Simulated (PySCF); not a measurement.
Gas-phase reaction: Ag₃Cl₃ = 3 AgCl

Method: PySCF energies (xtb for GFN2) plus ideal-gas RRHO corrections (1 bar). † marks an energy on the PBE0/def2-TZVP geometry and frequencies; other levels use their own. CCSD(T) freezes the core. All species are closed-shell singlets. Ag: scalar-relativistic def2 core potential, no spin-orbit coupling. CCSD(T) isn't extrapolated to the basis-set limit. The harmonic model lacks anharmonicity and excited electronic states, which grow with temperature; levels with a mode under 35 cm⁻¹ are left out. Soft modes under 120 cm⁻¹ make the harmonic entropy rough for Ag₃Cl₃.

| level | ΔE electronic, kJ | ΔH°(298 K), kJ | ΔS°(298 K), J/K | ΔG°(800 K), kJ |
|---|---|---|---|---|
| BLYP/def2-TZVP† | 364 | 358 | 287 | 133 |
| CCSD(T)/def2-SVP† | 507 | 501 | 287 | 276 |
| GFN2-xTB | 376 | 369 | 280 | 151 |
| M06-2X/def2-TZVP† | 422 | 415 | 287 | 191 |
| PBE/def2-SVP | 448 | 441 | 287 | 217 |
| PBE0/def2-TZVP | 418 | 412 | 287 | 187 |
| r2SCAN/def2-TZVP† | 475 | 469 | 287 | 245 |
| ωB97X-V/def2-TZVP† | 441 | 434 | 287 | 210 |
ΔH° is lowest at BLYP/def2-TZVP† and highest at CCSD(T)/def2-SVP†. No reference value is set beside these.
